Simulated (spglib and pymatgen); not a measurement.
Space group Fddd, origin choice 1 (No. 70); a = 5.820 Å, b = 11.094 Å, c = 12.797 Å, α = 90.00°, β = 90.00°, γ = 90.00°

| atom | site | symmetry | x | y | z |
|---|---|---|---|---|---|
| Ag | 16f | .2. | 0.0000 | 0.1993 | 0.0000 |
| Se | 8b | 222 | 0.5000 | 0.5000 | 0.5000 |
| O | 32h | 1 | 0.3397 | 0.0896 | 0.0747 |

Question: Decompose the zone-centre vibrations into irreducible representations and say which are IR or Raman active.

Answer: Point group mmm, 14 atoms in the primitive cell, 42 modes. Γ = 4Ag + 6B1g + 5B2g + 6B3g + 4Au + 6B1u + 5B2u + 6B3u. Acoustic: B1u + B2u + B3u. IR active: 5B1u + 4B2u + 5B3u. Raman active: 4Ag + 6B1g + 5B2g + 6B3g. Silent: 4Au. (Labels as in phonopy's character tables, standard setting.)

The structure is the DFT-relaxed one (GGA, GGA+U or r2SCAN) of Materials Project entry mp-11641. By spglib and pymatgen, symprec 0.01 Å.
